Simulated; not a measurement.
# Structural relaxation of ThTl (Pbcm) (96 atoms), part 2 of 2

How does ThTl (Pbcm) (96 atoms) relax, and what do bonds and levels look like afterwards?

Kohn-Sham DFT, RPBE, PAW (set soft_2), plane waves.

The cell: 48 Th and 48 Tl. Spin–orbit coupling is left out.

So far. Step 3 (Relaxation): The relaxation changed the energy by -10.8 meV/atom, and atoms moved by 0.092 Å r.m.s., 0.16 Å at most.

## (4) Structure statistics after relaxation

Bonds before and after, by the cutoffs listed below:

| pair | bonds before | bonds after | mean before (Å) | mean after (Å) | spread before (Å) | spread after (Å) |
| --- | --- | --- | --- | --- | --- | --- |
| Th-Th | 16 | 16 | 3.277 | 3.277 | 0.012 | 0.000 |
| Th-Tl | 352 | 352 | 3.355 | 3.354 | 0.094 | 0.079 |
| Tl-Tl | 48 | 48 | 3.171 | 3.248 | 0.076 | 0.021 |

Density 12.4 g/cm³, 29.21 Å³ an atom.

Pair distribution functions g(r), in bins of 0.1 Å:

| r (Å) | total | Th-Th | Th-Tl | Tl-Tl |
| --- | --- | --- | --- | --- |
| 3.05 | 0.00 | 0.00 | 0.00 | 0.00 |
| 3.15 | 0.79 | 0.00 | 1.59 | 0.00 |
| 3.25 | 5.82 | 2.89 | 5.78 | 8.85 |
| 3.35 | 5.57 | 0.00 | 11.10 | 0.00 |
| 3.45 | 5.91 | 0.00 | 11.80 | 0.00 |
| 3.55 | 0.00 | 0.00 | 0.00 | 0.00 |
| 3.65 | 0.00 | 0.00 | 0.00 | 0.00 |
| 3.75 | 1.12 | 4.47 | 0.00 | 0.00 |
| 3.85 | 0.00 | 0.00 | 0.00 | 0.00 |
| 3.95 | 0.98 | 3.92 | 0.00 | 0.00 |
| 4.05 | 0.94 | 0.00 | 0.00 | 3.78 |
| 4.15 | 2.72 | 7.24 | 0.00 | 3.64 |
| 4.25 | 0.98 | 0.53 | 0.00 | 3.39 |
| 4.35 | 0.70 | 2.80 | 0.00 | 0.00 |
| 4.45 | 0.00 | 0.00 | 0.00 | 0.00 |
| 4.55 | 0.00 | 0.00 | 0.00 | 0.00 |
| 4.65 | 1.06 | 1.42 | 0.00 | 2.84 |
| 4.75 | 0.34 | 1.36 | 0.00 | 0.00 |
| 4.85 | 0.33 | 0.00 | 0.00 | 1.30 |
| 4.95 | 0.00 | 0.00 | 0.00 | 0.00 |
| 5.05 | 0.60 | 0.00 | 0.00 | 2.41 |
| 5.15 | 0.58 | 0.00 | 0.59 | 1.16 |
| 5.25 | 0.28 | 0.00 | 0.00 | 1.11 |
| 5.35 | 0.54 | 1.09 | 0.00 | 1.07 |
| 5.45 | 0.00 | 0.00 | 0.00 | 0.00 |
| 5.55 | 0.51 | 2.03 | 0.00 | 0.00 |
| 5.65 | 1.69 | 0.98 | 1.93 | 1.93 |
| 5.75 | 2.35 | 0.00 | 4.70 | 0.00 |
| 5.85 | 0.22 | 0.00 | 0.00 | 0.90 |
| 5.95 | 1.97 | 1.77 | 2.62 | 0.87 |
| 6.05 | 0.85 | 0.00 | 1.69 | 0.00 |
| 6.15 | 1.45 | 2.48 | 1.65 | 0.00 |
| 6.25 | 3.38 | 4.76 | 1.99 | 4.77 |
| 6.35 | 0.96 | 1.53 | 0.00 | 2.32 |
| 6.45 | 2.23 | 2.98 | 1.49 | 2.98 |
| 6.55 | 1.98 | 2.15 | 1.80 | 2.15 |
| 6.65 | 1.41 | 2.12 | 1.06 | 1.41 |
| 6.75 | 0.68 | 0.00 | 1.35 | 0.00 |
| 6.85 | 0.83 | 0.00 | 1.33 | 0.66 |
| 6.95 | 0.00 | 0.00 | 0.00 | 0.00 |
| 7.05 | 0.31 | 0.00 | 0.62 | 0.00 |
| 7.15 | 0.61 | 0.00 | 1.21 | 0.00 |
| 7.25 | 0.89 | 0.00 | 1.77 | 0.00 |
| 7.35 | 1.44 | 0.00 | 2.87 | 0.00 |

Bonds by pair of elements; cutoffs follow the first minimum of g(r), held within bounds set by covalent radii, and pairs that aren't listed don't count as bonded (cutoffs were set anew for this text, so counts can differ from the run's own analysis):

| pair A-B | cutoff (Å) | bonds | mean length (Å) | spread (Å) | shortest (Å) | B about A | A about B |
| --- | --- | --- | --- | --- | --- | --- | --- |
| Th-Th | 3.67 | 16 | 3.28 | 0 | 3.28 | 0.667 | 0.667 |
| Th-Tl | 3.78 | 352 | 3.35 | 0.079 | 3.14 | 7.33 | 7.33 |
| Tl-Tl | 3.62 | 48 | 3.25 | 0.021 | 3.23 | 2 | 2 |

How many atoms have how many bonded neighbours:

| element | mean | 7 | 8 | 9 | 10 |
| --- | --- | --- | --- | --- | --- |
| Th | 8 | 16 | 16 | 16 | 0 |
| Tl | 9.33 | 0 | 0 | 32 | 16 |

Bond length by coordination (bonds to H left out):

| element | coordination | atoms | mean bond length (Å) |
| --- | --- | --- | --- |
| Th | 7 | 16 | 3.34 |
| Th | 8 | 16 | 3.35 |
| Th | 9 | 16 | 3.35 |
| Tl | 9 | 32 | 3.35 |
| Tl | 10 | 16 | 3.31 |

Counting bonds as in the table, 67 % of Tl atoms have 9 bonded neighbours.

## (5) Single point at the relaxed geometry

The electronic structure is read at the final geometry, in a run of its own.

input.yaml

```yaml
crystal:
  lattice:
    - [10.77, 0.0, 0.0]
    - [0.0, 19.864, 0.0]
    - [0.0, 0.0, 13.108]
  atoms:
    - { symbol: Th, position: [0.88568, 0.23005, 0.12506] }
    - { symbol: Th, position: [0.11423, 0.26992, 0.37511] }
    - { symbol: Th, position: [0.11418, 0.48004, 0.12505] }
    - { symbol: Th, position: [0.88571, 0.01996, 0.37507] }
    [... 86 atom lines left out ...]
    - { symbol: Tl, position: [0.91435, 0.87501, 0.50008] }
    - { symbol: Tl, position: [0.08555, 0.62499, 0.75008] }
    - { symbol: Tl, position: [0.40472, 0.52672, 0.62504] }
    - { symbol: Tl, position: [0.59514, 0.97323, 0.87508] }
    - { symbol: Tl, position: [0.59511, 0.77672, 0.62512] }
    - { symbol: Tl, position: [0.40471, 0.72325, 0.87506] }
kpoints:
  mp_grid: { grid: [2, 1, 2] }
hamiltonian:
  xc: rpbe
scf:
  occupations: { method: cold, width: 0.15 }
output:
  forces: true
  stress: true
  populations: true
  dos:
    method: { smearing: { sigma: 0.15 } }
    de: 0.1
    projected: { site_lists: { Th: [Th], Tl: [Tl] } }
  eigenvalues: true
  write_density: true
  write_potential: true
  volumetric_format: npy
  elf: true
```

Command:

```
dft run input.yaml --threads 5 --pin off --max-ram 81920MiB --backend cuda --events-out ev --progress --plain --runs-dir out
```

Numbers of over 12 decimals in the logs are rounded to 6 here.

The program printed:

```text
[...]
GPU FFT provider: cuFFT
GPU libraries: cuBLAS 13.8.2, cuFFT 12.4.0, cuSOLVER 12.3.4
Crystal: 96 atoms, lattice volume = 2804.264 Å³
Basis set: ecut = 420 eV, 54771 PW (Γ), exchange–correlation on 144×270×180 points (8 copies of the dense FFT grid, shifted against one another)
Bands: 720, of which v1, the nominal top of the filled ones, is band 600 counted from 1 (599 counted from 0)
Symmetry: 1 space group operations
[...]
k-points: 4
[...]
GPU buffer pool allocated for 874800 grid points (all kernels)
[...]
SCF iter   1: F=—  HF=-1186133.174372 eV  |F-HF|=—  |Δ(HF+E_count)|=         —  Δρ=4.98e-3  dr2=4.28e0  ethr=1.77e-3  ⟨swp⟩=4.5  Hψ=11944  notcnv=0
[...]
SCF iter   9: F=-1186132.949215 eV  HF=-1186132.949215 eV  |F-HF|=8.48e-8  |Δ(HF+E_count)|=   4.19e-9  S|Δr|=    0.00e0  Δρ=5.24e-7  dr2=9.10e-8  ethr=8.33e-12  ⟨swp⟩=11.2  Hψ=20771  notcnv=0
SCF 1 converged in 9 iterations: F = -1186132.949215 eV  dr2 = 9.10e-8
[...]
SCF converged after 9 iterations
[...]
Free energy (F): -1186132.949215 eV
[...]
Internal energy: -1186132.954800 eV  (E = F + TS)
E sigma→0 (E₀):  -1186132.951077 eV
Entropy (-TS):   0.005585 eV (0.058 meV/atom)
Fermi energy:    13.938125 eV
[...]
--- Forces (eV/Å), atoms counted from 1 ---
  atom   1  Th     0.00544167     0.00058441    -0.00055328
  atom   2  Th    -0.00655091    -0.00082998    -0.00049540
  atom   3  Th    -0.00555930     0.00145656     0.00038300
  atom   4  Th     0.00499432    -0.00199743     0.00071300
  atom   5  Th     0.00725462     0.00609198     0.00100820
  atom   6  Th    -0.00717521    -0.00796009     0.00007430
  atom   7  Th    -0.00792212     0.00678107     0.00062545
  atom   8  Th     0.00839137    -0.00590628    -0.00014238
  atom   9  Th    -0.00597989     0.00135743    -0.00011099
  atom  10  Th     0.00490073    -0.00070067     0.00063351
  atom  11  Th     0.00575419    -0.00146089    -0.00025985
  atom  12  Th    -0.00501063     0.00021963     0.00060821
  atom  13  Tl     0.00278627     0.00199144    -0.00032151
  atom  14  Tl    -0.00240183    -0.00176494     0.00061865
[...]
atom  95  Tl    -0.00493164    -0.00359356    -0.00061172
  atom  96  Tl     0.00543296     0.00342403     0.00050595
  max |Σ_I F_I| component: 7.06e-7 eV/Å
--- Stress (GPa, compression-positive) ---
        4.724760       0.000055      -0.000055
        0.000055       3.722459      -0.000146
       -0.000055      -0.000146       3.013990
  P = ⅓ Tr σ = 3.8204 GPa (38.204 kbar)
--- Band table (eV) ---
[...]
--- Löwdin populations: 96 sites ---
  site symbol       q [e]
     0     Th     11.6255
     1     Th     11.6256
     2     Th     11.6254
[...]
95     Tl     13.3578
  spilling = 0.001555 (of n_electrons = 1200.000000)
```

The job ended after 11 s (1 × NVIDIA H100 80GB HBM3 with 5 threads of AMD EPYC 7R13 (Zen 3), shared host; peak memory 6 GiB; 31 s of CPU time).

That memory is the host's; the program planned up to 43.6 GiB on the GPU.

The run gave:

```
free energy                             : -1186132.9492 eV
free energy per atom                    : -12355.5516 eV/atom
SCF cycles                              : 9
pressure                                : 3.82 GPa
r.m.s. force component                  : 0.00357 eV/Å
longest force                           : 0.01199 eV/Å
Fermi energy                            : 13.94 eV
levels partly filled by over 2 per cent : 60
spilling of the projection              : 0.001555
```

Density of states as counts of states in windows of 1 eV (from the Fermi level), total and the larger projections:

| from (eV) | to (eV) | total | Th d | Tl p | Th f | Tl s | Tl d |
| --- | --- | --- | --- | --- | --- | --- | --- |
| -14 | -13 | 0.0 | 0.0 | 0.0 | 0.0 | 0.0 | 0.0 |
| -13 | -12 | 2.2 | 0.0 | 0.0 | 0.0 | 0.0 | 2.1 |
| -12 | -11 | 464.4 | 3.9 | 0.8 | 0.7 | 0.5 | 455.8 |
| -11 | -10 | 13.4 | 0.1 | 0.0 | 0.0 | 0.0 | 13.2 |
| -10 | -9 | 0.1 | 0.0 | 0.0 | 0.0 | 0.0 | 0.0 |
| -9 | -8 | 8.1 | 0.3 | 0.9 | 0.0 | 4.2 | 0.1 |
| -8 | -7 | 14.3 | 1.4 | 2.1 | 0.1 | 7.7 | 0.2 |
| -7 | -6 | 46.6 | 10.3 | 3.3 | 0.6 | 26.5 | 0.4 |
| -6 | -5 | 26.8 | 5.7 | 2.1 | 0.7 | 16.3 | 0.4 |
| -5 | -4 | 0.2 | 0.0 | 0.0 | 0.0 | 0.1 | 0.0 |
| -4 | -3 | 8.0 | 2.2 | 3.3 | 0.1 | 0.2 | 0.0 |
| -3 | -2 | 49.0 | 17.2 | 18.8 | 1.4 | 1.9 | 0.4 |
| -2 | -1 | 79.5 | 39.2 | 27.6 | 4.6 | 1.7 | 0.6 |
| -1 | 0 | 108.2 | 61.5 | 27.4 | 12.0 | 1.3 | 0.9 |
| 0 | 1 | 99.6 | 37.1 | 14.3 | 42.3 | 1.4 | 0.7 |

Between -26 and -14 eV lie 288 more states.

The stored curve holds about 1109 of the 1200 electrons; the rest, give or take the few that broadening carries across the Fermi level, lie in deeper levels below its range.

The levels nearest the highest filled one (over half full), pooled over k-points and spins:

| level less the highest filled one (eV) | occupation |
| --- | --- |
| -0.0456 | 1.48 |
| -0.0455 | 1.48 |
| -0.0426 | 1.45 |
| -0.0425 | 1.45 |
| -0.0141 | 1.17 |
| 0 | 1.02 |
| 0.0134 | 0.894 |
| 0.0135 | 0.894 |
| 0.0215 | 0.818 |
| 0.0216 | 0.818 |
| 0.0313 | 0.73 |
| 0.0591 | 0.508 |

ELF in the bc plane at fractional x = 0.389, with atoms of Th and Tl within 0.2 Å of it. It is the smooth field of the valence electrons, not physical close to the nuclei.

Values, 13 rows by 16 columns, each cell a mean:
```
0.23 0.42 0.31 0.39 0.34 0.31 0.40 0.54 0.54 0.18 0.23 0.42 0.31 0.39 0.34 0.31
0.53 0.80 0.34 0.34 0.08 0.33 0.27 0.31 0.30 0.30 0.53 0.80 0.34 0.34 0.08 0.33
0.24 0.45 0.31 0.38 0.33 0.31 0.38 0.56 0.53 0.18 0.24 0.45 0.31 0.38 0.33 0.31
0.33 0.35 0.37 0.32 0.23 0.18 0.49 0.41 0.57 0.24 0.33 0.35 0.37 0.32 0.23 0.18
0.14 0.32 0.28 0.74 0.61 0.24 0.32 0.40 0.28 0.35 0.14 0.32 0.28 0.74 0.61 0.24
0.28 0.35 0.30 0.56 0.41 0.20 0.36 0.59 0.39 0.31 0.28 0.35 0.30 0.55 0.41 0.20
0.24 0.29 0.37 0.33 0.28 0.24 0.51 0.27 0.62 0.19 0.24 0.29 0.37 0.33 0.28 0.24
0.40 0.70 0.31 0.36 0.21 0.33 0.29 0.52 0.38 0.24 0.40 0.70 0.31 0.36 0.21 0.33
0.42 0.72 0.32 0.35 0.20 0.33 0.28 0.50 0.37 0.25 0.42 0.72 0.32 0.35 0.20 0.33
0.23 0.29 0.37 0.34 0.29 0.25 0.51 0.29 0.62 0.18 0.23 0.29 0.37 0.34 0.29 0.25
0.29 0.36 0.30 0.53 0.39 0.19 0.37 0.60 0.41 0.31 0.29 0.36 0.30 0.53 0.39 0.19
0.12 0.32 0.28 0.75 0.63 0.25 0.32 0.37 0.27 0.35 0.13 0.32 0.28 0.75 0.63 0.25
0.34 0.36 0.36 0.32 0.23 0.18 0.49 0.44 0.56 0.24 0.34 0.36 0.36 0.32 0.23 0.18
```
Columns run along b (16.0 Å, from fractional 0.00 to 0.81 of the cell), rows up along c (13.1 Å). Atoms in or near the plane, at fractional coordinates: Th at (0.38, 0.25), Th at (0.38, 0.00), Tl at (0.03, 0.13), Tl at (0.22, 0.38), Th at (0.38, 0.75), Th at (0.37, 0.50), Tl at (0.03, 0.63), Tl at (0.22, 0.88), Tl at (0.53, 0.13), Tl at (0.72, 0.38), Tl at (0.53, 0.63), Tl at (0.72, 0.88).

Electrostatic potential energy in the bc plane at fractional x = 0.389, with atoms of Th and Tl within 0.2 Å of it. With pseudopotentials it is smooth inside the atoms' cores, unlike the true potential.

Values in eV, 13 rows by 16 columns, each cell a mean:
```
 15   7   2  12 -21 -40   7  14   5   6  15   7   2  12 -21 -40
 12 -18 -28  10  11   8  15  12 -23 -19  12 -18 -28  10  11   8
 15   5  -1  12 -19 -37   7  14   3   5  15   5  -1  12 -19 -37
 13   8  13  13 -32 -55   4  13   9  15  13   9  13  13 -32 -55
  0 -30   4  15   8   4  13 -12 -27   9   0 -30   4  15   8   4
  7 -11   8  14  -7 -20  10   0 -12  12   7 -11   8  14  -7 -20
 15  13  13  12 -38 -62   2  15  12  14  15  13  13  12 -38 -62
 13  -8 -19  11   2  -7  12  13 -12  -9  13  -8 -19  11   2  -7
 13 -10 -20  11   3  -4  13  12 -14 -11  13 -10 -20  11   3  -4
 16  13  13  12 -38 -61   2  15  12  13  16  13  13  12 -38 -61
  7  -8   9  14  -9 -23   9   1 -10  13   7  -8   9  14  -9 -23
  0 -32   3  15   9   6  13 -13 -28   8   0 -32   3  15   9   6
 13   8  13  13 -30 -52   4  12   8  15  13   8  13  13 -30 -52
```
Columns run along b (16.0 Å, from fractional 0.12 to 0.93 of the cell; values clipped at the 3rd and 97th percentile), rows up along c (13.1 Å). Atoms in or near the plane, at fractional coordinates: Th at (0.38, 0.25), Th at (0.38, 0.00), Tl at (0.22, 0.38), Th at (0.38, 0.75), Th at (0.37, 0.50), Tl at (0.22, 0.88), Th at (0.88, 0.25), Th at (0.87, 0.00), Tl at (0.53, 0.13), Tl at (0.72, 0.38), Th at (0.88, 0.75), Th at (0.87, 0.50), Tl at (0.53, 0.63), Tl at (0.72, 0.88).

Within 0.4 eV of the Fermi level the largest share is Th d (54 % of the projected weight).

Local excerpt of 14 atoms (numbers count through the whole input) about Tl61, picked at random; x, y, z are measured from there.

| atom | x | y | z | distance (Å) | bonds |
| --- | --- | --- | --- | --- | --- |
| Tl61 | 0.00 | 0.00 | 0.00 | 0.00 | 9 |
| Th7 | -1.90 | -2.50 | 0.00 | 3.14 | 7 |
| Tl68 | 2.50 | 1.23 | 1.64 | 3.23 | 10 |
| Tl65 | 2.50 | 1.23 | -1.64 | 3.23 | 10 |
| Th3 | 2.81 | -1.65 | 0.00 | 3.26 | 9 |
| Th57 | -2.62 | 1.23 | -1.64 | 3.32 | 8 |
| Th60 | -2.62 | 1.23 | 1.64 | 3.32 | 8 |
| Th49 | 0.35 | 3.32 | 0.00 | 3.33 | 9 |
| Th52 | 0.35 | -0.86 | 3.28 | 3.41 | 9 |
| Th76 | 0.35 | -0.86 | -3.28 | 3.41 | 9 |
| Tl64 | 0.00 | 2.46 | 3.28 | 4.10 | 9 |
| Tl88 | 0.00 | 2.46 | -3.28 | 4.10 | 9 |
| Tl18 | 0.66 | -3.74 | 1.64 | 4.13 | 10 |
| Tl19 | 0.66 | -3.74 | -1.64 | 4.13 | 10 |

The column of bonds counts only the pairs Th-Th within 3.67 Å, Th-Tl within 3.78 Å, Tl-Tl within 3.62 Å; other neighbours, such as metal atoms beside each other in a compound, aren't counted, and periodic images can show an atom twice.

## (6) Another try, on a changed input

The input is spoilt on purpose; the run shows how that looks.

input.yaml

```yaml
crystal:
  lattice:
    - [10.77, 0.0, 0.0]
    - [0.0, 19.864, 0.0]
    - [0.0, 0.0, 13.108]
  atoms:
    [... the 96 atom lines of step 2 ...]
kpoints:
  mp_grid: { grid: [2, 1, 2] }
hamiltonian:
  xc: rpbe
scf:
  occupations: { method: cold, width: 0.15 }
  max_iter: 100
output:
  forces: true
basis:
  ecutwfc: "40 Ry/bohr"
```

The program printed:

```text
Error: YAML parse error: error: line 113 column 12: unknown unit factor `Ry/bohr`
   --> <input>:113:12
    |
111 |   forces: true
112 | basis:
113 |   ecutwfc: "40 Ry/bohr"
    |            ^ unknown unit factor `Ry/bohr`
```

Run time: 0.03 s. Hardware: 5 threads; peak memory 0.028 GiB.

The run ended with an error.

The program's message: “Error: YAML parse error: error: line 113 column 12: unknown unit factor `Ry/bohr`”

The fault in the input: a cutoff in the wrong unit (basis.ecutwfc = "40 Ry/bohr"). The fix is to take out basis.ecutwfc.

## (7) Other settings

Changed here: hamiltonian.pseudopotentials.kind = "paw" and hamiltonian.pseudopotentials.source = "jth".

This step: Kohn-Sham DFT, RPBE, PAW (jth set), plane waves.

input.yaml, the sections that differ from step 6:

```yaml
hamiltonian:
  xc: rpbe
  pseudopotentials: { kind: paw, source: jth }
scf:
  occupations: { method: cold, width: 0.15 }
output:
  forces: true
  stress: true
  populations: true
  dos:
    method: { smearing: { sigma: 0.15 } }
    de: 0.1
    projected: { site_lists: { Th: [Th], Tl: [Tl] } }
  eigenvalues: true
# crystal, kpoints: as in step 6
# basis: removed
```

The program printed:

```text
Error: no pseudopotential record for Th at <dir> Nothing was run.
  By this build's list the table `kind: paw`, `source: jth` of `hamiltonian.pseudopotentials` has no Th in this build's library.
Fix: take Th from another table that serves this run, or name a record of your own for Th alone.
  `kind`, and `accuracy` or `source` (`level` with this project's own files alone, `core` of norm-conserving files with no table named), under `hamiltonian.pseudopotentials` apply to every element of the deck. For PBE this build's library has files of Th, which may not all serve this run, under
    kind: paw      source: dft (the limits of `source: dft`: that key's Limitations)
    kind: nc       accuracy: standard or stringent
  To change Th alone, name a record of the deck's `kind` under `hamiltonian.pseudopotentials.paw`, as `Th: <path>` (`python -m dft.pseudopotential add <file.upf> <file.paw>` makes one from a UPF file).
  `python` is the interpreter of the environment that holds the engine's wheel, or a checkout's `.venv/bin/python`.
```

It took 0.06 s on 5 threads; peak memory 0.079 GiB.

The run ended with an error.

The program's message: “Error: no pseudopotential record for Th at <dir> Nothing was run.”

Runs without a result: hamiltonian.pseudopotentials.kind = "paw" and hamiltonian.pseudopotentials.source = "jth" (refused).

## (8) Summary of results

- energy change in the relaxation: -10.76 meV/atom
- r.m.s. displacement: 0.092 Å
- largest displacement: 0.161 Å
- free energy per atom: -12355.5516 eV/atom
- density: 12.4 g/cm³
- pressure: 3.82 GPa
- r.m.s. force component: 0.00357 eV/Å
- wall time of the 3 DFT runs: 43 s

**Reading.** Relaxation lowers the energy by 10.8 meV/atom and moves atoms by 0.092 Å r.m.s.; the r.m.s. force component goes from 0.20 to 0.0036 eV/Å, the pressure goes from 4.2 to 3.8 GPa. By the final cutoffs no bond was broken or made. From the first step to the last the energy fell by 1.033 eV, and the largest move was 0.16 Å (Tl89). The Tl-Tl bonds change most in mean length: from 3.171 Å (spread 0.076) to 3.248 Å (spread 0.021). Counting bonds as in the table, 67 % of Tl atoms have 9 bonded neighbours. 60 levels are partly filled, by over 2 % (on the run's k-points), as in a metal.

What to keep in mind: The pressure of 3.8 GPa says that the cell would expand at this level of theory.

[Logs are printed without paths, hosts, clocks, repeated set-up lines and the standing remarks that a program may print on its own settings, such as how far it seeks lower states.]

[Hosts, paths, dates, database ids (printed as entryN), source tags and the programs' standing remarks are cut or masked in the printed files.]
